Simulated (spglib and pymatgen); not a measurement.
The cell below is in an arbitrary setting: basis, origin, orientation and order of atoms are not standard.

```cif
data_Ir2Li2O12Sm4
_chemical_formula_sum 'Ir2 Li2 O12 Sm4'
_space_group_name_H-M_alt 'P 1'
_space_group_IT_number 1
_cell_length_a 10.85795
_cell_length_b 9.59838
_cell_length_c 9.22406
_cell_angle_alpha 130.878
_cell_angle_beta 148.160
_cell_angle_gamma 29.448
loop_
_space_group_symop_operation_xyz
  'x, y, z'
loop_
_atom_site_label
_atom_site_type_symbol
_atom_site_fract_x
_atom_site_fract_y
_atom_site_fract_z
_atom_site_occupancy
Ir1 Ir 0.47278 0.35753 0.24717 1
Ir2 Ir 0.97278 0.35753 0.24717 1
Li1 Li 0.47278 0.85753 0.74717 1
Li2 Li 0.97278 0.85753 0.74717 1
O1 O 0.48693 0.13156 0.58788 1
O2 O 0.45863 0.58350 0.90646 1
O3 O 0.53499 0.58350 0.48282 1
O4 O 0.92791 0.71507 0.00791 1
O5 O 0.80257 0.71507 0.38257 1
O6 O 0.14299 0.99999 0.11177 1
O7 O 0.29196 0.50627 0.96438 1
O8 O 0.85612 0.50627 0.02854 1
O9 O 0.01765 0.99999 0.48643 1
O10 O 0.65360 0.20879 0.52996 1
O11 O 0.08944 0.20879 0.46580 1
O12 O 0.41057 0.13156 0.01152 1
Sm1 Sm 0.77571 0.63059 0.56847 1
Sm2 Sm 0.16985 0.08447 0.92587 1
Sm3 Sm 0.12373 0.63059 0.41649 1
Sm4 Sm 0.82183 0.08447 0.07785 1
```

**Question.** What is the symmetry of this crystal? Give space group, standard cell and sites.

**Answer.** Monoclinic, point group 2/m, Pearson symbol mP20; the primitive cell holds 20 atoms. Sites, in one of the equivalent choices of origin:

Space group P2₁/c (No. 14); a = 5.340 Å, b = 5.728 Å, c = 9.224 Å, α = 90.00°, β = 123.44°, γ = 90.00°

```json
[
 {"atom": "Li", "site": "2a", "symmetry": "-1", "x": "0.0000", "y": "0.0000", "z": "0.0000"},
 {"atom": "Sm", "site": "4e", "symmetry": "1", "x": "0.2269", "y": "0.5760", "z": "0.2453"},
 {"atom": "Ir", "site": "2d", "symmetry": "-1", "x": "0.5000", "y": "0.0000", "z": "0.5000"},
 {"atom": "O", "site": "4e", "symmetry": "1", "x": "0.2740", "y": "0.2882", "z": "0.4475"},
 {"atom": "O", "site": "4e", "symmetry": "1", "x": "0.6487", "y": "0.4679", "z": "0.2507"},
 {"atom": "O", "site": "4e", "symmetry": "1", "x": "0.8575", "y": "0.3127", "z": "0.0519"}
]
```

Structure: Materials Project mp-11904, relaxed with DFT. (spglib and pymatgen; tolerance 0.01 Å.)
